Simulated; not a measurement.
Species: CF (charge +1, singlet). 
Structure (B3LYP-D3(BJ)/def2-TZVP minimum search):
```
C
F 1 1.1559
```
Charge +1, spin multiplicity 1.

Quantity: vertical ionisation energy (to the doublet state of charge +2; each state is the SCF solution reached for its spin), in eV. Correlated levels leave the core frozen unless marked. Open shells are spin-unrestricted. No spin-orbit coupling. No relativistic terms. CBS marks a two-point X^-3 extrapolation of the correlation energy; Hartree-Fock from the larger set.

```csv
level,program,vertical ionisation energy (eV)
SVWN5/def2-TZVPD,unnamed code,25.76
PBE/def2-TZVPD,unnamed code,25.60
```

Task: Predict the CCSD(T)/CBS(aug-cc-pVTZ,aug-cc-pVQZ) result.

Result: 25.99 eV
